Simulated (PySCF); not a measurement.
Gas-phase reaction: 2 C3H6 (cyclic) = C2H6 + C4H6 (butadiene)

Method: PySCF energies plus ideal-gas RRHO corrections (1 bar). Table values come from the NASA 1993 polynomials. † marks an energy on the PBE0/def2-TZVP geometry and frequencies; other levels use their own. CCSD(T) freezes the core. 6-31G* has spherical d functions here. All species are closed-shell singlets. CCSD(T) isn't extrapolated to the basis-set limit.

```json
[
 {"level": "table", "ΔH°(298 K), kJ": "-80.5"},
 {"level": "CCSD(T)/def2-SVP†", "ΔH°(298 K), kJ": "-76.6"},
 {"level": "CCSD(T)/def2-TZVPP†", "ΔH°(298 K), kJ": "___"},
 {"level": "HF/6-31G*", "ΔH°(298 K), kJ": "___"},
 {"level": "PBE0/def2-QZVP†", "ΔH°(298 K), kJ": "___"},
 {"level": "PBE0/def2-TZVP", "ΔH°(298 K), kJ": "-51.1"},
 {"level": "r2SCAN/def2-TZVP†", "ΔH°(298 K), kJ": "-69.5"},
 {"level": "LDA/def2-TZVP†", "ΔH°(298 K), kJ": "___"},
 {"level": "ωB97X-V/def2-TZVP†", "ΔH°(298 K), kJ": "-48.5"}
]
```

What belongs in the gaps?


- CCSD(T)/def2-TZVPP†, ΔH°(298 K), kJ: -80.3
- HF/6-31G*, ΔH°(298 K), kJ: -85.0
- PBE0/def2-QZVP†, ΔH°(298 K), kJ: -51.3
- LDA/def2-TZVP†, ΔH°(298 K), kJ: -36.6
